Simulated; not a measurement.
Input file for the program: R-CCSD(T)/aug-cc-pV(T+d)Z on CH2O2 (SMILES O=CO). Files ending in .json are basis or fitting sets from the Basis Set Exchange.

Input for the program:
```yaml
crystal:
  periodic: [false, false, false]
  atoms:
    - {symbol: O, position_ang: [-0.19918489, -0.73926375, 3.53122570]}
    - {symbol: C, position_ang: [0.00232117, 0.38698076, 3.88914991]}
    - {symbol: O, position_ang: [0.12675360, 0.77612800, 5.16751812]}
    - {symbol: H, position_ang: [0.11157689, 1.24715942, 3.21839596]}
    - {symbol: H, position_ang: [0.02443199, -0.01067434, 5.72887118]}
basis:
  gaussian:
    orbitals: aug-cc-pV_T+d_Z.json
magnetization: {spin_polarized: false}
correlation: {method: ccsd_t, electrons: outside_noble_gas}
scf: {lower_state_search: off}
```

The head of its log:

```
Functional definition: HF
[...]
these checks for a lower state are left out or cut short: stability, starts, cluster_reference, orbital_swaps, neighbouring_geometries, increment
integrals: 0.65 GiB planned
1093 factors; integrals over basis functions are off by at most 7.6e-4 eV
mean field: 0.42 GiB planned
mean field evaluation 1: about -5135.7405 eV, gradient 4.1e1 eV
mean field evaluation 2: about -5135.7409 eV, gradient 4.1e1 eV
mean field evaluation 4: about -5138.6732 eV, gradient 3.5e0 eV
mean field evaluation 8: about -5138.7170 eV, gradient 4.4e-1 eV
mean field -5138.71879259 eV, -188.8444324788 hartree, gradient 1.4e-6 eV, S^2 0.000000; 0 other end points of the search recorded, 0 dependent functions left out
3 core orbitals not correlated
reference -5138.71879259 eV, -188.8444324788 hartree; 9, 9 occupied and 172, 172 virtual orbitals, 1093 factors
```

### Question
Predict the final total energy.

### Answer
-189.5176 hartree (reference determinant -188.8444, T1 diagnostic 0.017).
